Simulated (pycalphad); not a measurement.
Source of the numbers: pycalphad with the COST 507 light-alloy database (1999); pressure 1 atm. No gas phase is included, though pure Zn would boil below 1450 K. These are 1990s assessments: newer ones move some temperatures and phases. Kinetics are ignored, which matters at the lower temperatures.

Cu-10Zn (at.%): equilibrium cooling sequence

| T (K) | phases above | phases below |
|---|---|---|
| 1319.4 | LIQUID | FCC_A1 + LIQUID |
| 1306.4 | FCC_A1 + LIQUID | FCC_A1 |

Changes were sought between steps of 25 K, so a narrower field can be missed.

FCC_A1 is fcc.
